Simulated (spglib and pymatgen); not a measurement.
Space group Cm (No. 8); a = 10.663 Å, b = 3.692 Å, c = 8.751 Å, α = 90.00°, β = 119.06°, γ = 90.00°

```
atom  site  symmetry       x       y       z
----  ----  --------  ------  ------  ------
Hf      2a         m  0.1547  0.0000  0.1892
Hf      2a         m  0.3450  0.5000  0.8131
Sb      2a         m  0.3541  0.5000  0.4715
Sb      2a         m  0.1456  0.0000  0.5293
Sb      2a         m  0.0926  0.5000  0.8841
Te      2a         m  0.4080  0.0000  0.1128
```

Question: Generate every atomic position in the conventional cell.

Answer: 12 atoms, in fractional coordinates:

```csv
atom,x,y,z
Hf,0.1547,0.0000,0.1892
Hf,0.6547,0.5000,0.1892
Hf,0.3450,0.5000,0.8131
Hf,0.8450,0.0000,0.8131
Sb,0.3541,0.5000,0.4715
Sb,0.8541,0.0000,0.4715
Sb,0.1456,0.0000,0.5293
Sb,0.6456,0.5000,0.5293
Sb,0.0926,0.5000,0.8841
Sb,0.5926,0.0000,0.8841
Te,0.4080,0.0000,0.1128
Te,0.9080,0.5000,0.1128
```

The structure is the DFT-relaxed one (GGA, GGA+U or r2SCAN) of Materials Project entry mp-1224341. (spglib and pymatgen; tolerance 0.01 Å.)
